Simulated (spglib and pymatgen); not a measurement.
```cif
data_Nd8S20Si4
_chemical_formula_sum 'Nd8 Si4 S20'
_space_group_name_H-M_alt 'P21/c'
_space_group_IT_number 14
_space_group_name_Hall '-P 2ybc'
_cell_length_a 7.55711
_cell_length_b 12.50471
_cell_length_c 7.80619
_cell_angle_alpha 90.000
_cell_angle_beta 101.368
_cell_angle_gamma 90.000
loop_
_space_group_symop_operation_xyz
  'x, y, z'
  '-x, -y, -z'
  '-x, y+1/2, -z+1/2'
  'x, -y+1/2, z+1/2'
loop_
_atom_site_label
_atom_site_type_symbol
_atom_site_symmetry_multiplicity
_atom_site_Wyckoff_symbol
_atom_site_fract_x
_atom_site_fract_y
_atom_site_fract_z
_atom_site_occupancy
Nd1 Nd 4 e 0.16150 0.33520 0.13190 1
Nd2 Nd 4 e 0.23980 0.90570 0.04240 1
Si1 Si 4 e 0.33180 0.61630 0.09450 1
S1 S 4 e 0.82650 0.47060 0.11470 1
S2 S 4 e 0.12980 0.70340 0.19500 1
S3 S 4 e 0.47320 0.22720 0.45030 1
S4 S 4 e 0.13670 0.37900 0.49710 1
S5 S 4 e 0.42090 0.49680 0.28090 1
```

### Question
List the strongest reflections for Cu Kα radiation (λ = 1.54184 Å).

### Answer
Simulated powder pattern, Cu Kα, λ = 1.54184 Å (kinematic, ideal powder, no thermal factors, no anomalous dispersion; the 30 strongest lines at most, above 1 %, up to 2θ = 90°):

```json
[
 {"2θ (°)": "11.95", "d (Å)": "7.409", "I/Imax (%)": "27", "hkl": "(100)"},
 {"2θ (°)": "18.32", "d (Å)": "4.842", "I/Imax (%)": "46", "hkl": "(021)"},
 {"2θ (°)": "20.62", "d (Å)": "4.307", "I/Imax (%)": "26", "hkl": "(-1 2 1)"},
 {"2θ (°)": "23.16", "d (Å)": "3.840", "I/Imax (%)": "100", "hkl": "(121)"},
 {"2θ (°)": "23.25", "d (Å)": "3.827", "I/Imax (%)": "23", "hkl": "(002)"},
 {"2θ (°)": "23.98", "d (Å)": "3.711", "I/Imax (%)": "48", "hkl": "(-1 0 2)"},
 {"2θ (°)": "24.02", "d (Å)": "3.704", "I/Imax (%)": "48", "hkl": "(200)"},
 {"2θ (°)": "24.50", "d (Å)": "3.633", "I/Imax (%)": "47", "hkl": "(130)"},
 {"2θ (°)": "25.03", "d (Å)": "3.558", "I/Imax (%)": "34", "hkl": "(-1 1 2)"},
 {"2θ (°)": "25.07", "d (Å)": "3.552", "I/Imax (%)": "18", "hkl": "(210)"},
 {"2θ (°)": "26.12", "d (Å)": "3.412", "I/Imax (%)": "26", "hkl": "(-1 3 1)"},
 {"2θ (°)": "28.19", "d (Å)": "3.165", "I/Imax (%)": "18", "hkl": "(131)"},
 {"2θ (°)": "28.28", "d (Å)": "3.156", "I/Imax (%)": "30", "hkl": "(102)"},
 {"2θ (°)": "28.45", "d (Å)": "3.137", "I/Imax (%)": "30", "hkl": "(-2 2 1)"},
 {"2θ (°)": "31.76", "d (Å)": "2.817", "I/Imax (%)": "27", "hkl": "(122)"},
 {"2θ (°)": "32.30", "d (Å)": "2.772", "I/Imax (%)": "22", "hkl": "(-1 3 2)"},
 {"2θ (°)": "32.73", "d (Å)": "2.736", "I/Imax (%)": "30", "hkl": "(-2 3 1)"},
 {"2θ (°)": "33.40", "d (Å)": "2.683", "I/Imax (%)": "40", "hkl": "(-2 2 2)"},
 {"2θ (°)": "35.62", "d (Å)": "2.520", "I/Imax (%)": "20", "hkl": "(-1 1 3)"},
 {"2θ (°)": "35.93", "d (Å)": "2.500", "I/Imax (%)": "27", "hkl": "(013)"},
 {"2θ (°)": "36.08", "d (Å)": "2.489", "I/Imax (%)": "18", "hkl": "(231)"},
 {"2θ (°)": "36.38", "d (Å)": "2.470", "I/Imax (%)": "28", "hkl": "(300)"},
 {"2θ (°)": "36.95", "d (Å)": "2.433", "I/Imax (%)": "24", "hkl": "(202)"},
 {"2θ (°)": "37.62", "d (Å)": "2.391", "I/Imax (%)": "26", "hkl": "(-1 4 2)"},
 {"2θ (°)": "37.65", "d (Å)": "2.389", "I/Imax (%)": "26", "hkl": "(240)"},
 {"2θ (°)": "37.85", "d (Å)": "2.377", "I/Imax (%)": "38", "hkl": "(051)"},
 {"2θ (°)": "37.97", "d (Å)": "2.370", "I/Imax (%)": "19", "hkl": "(150)"},
 {"2θ (°)": "38.10", "d (Å)": "2.362", "I/Imax (%)": "18", "hkl": "(023)"},
 {"2θ (°)": "40.01", "d (Å)": "2.253", "I/Imax (%)": "29", "hkl": "(-3 1 2)"},
 {"2θ (°)": "43.15", "d (Å)": "2.097", "I/Imax (%)": "30", "hkl": "(321)"}
]
```

Structure: Materials Project mp-1209955, relaxed with DFT. Analysis: spglib and pymatgen, 0.01 Å.
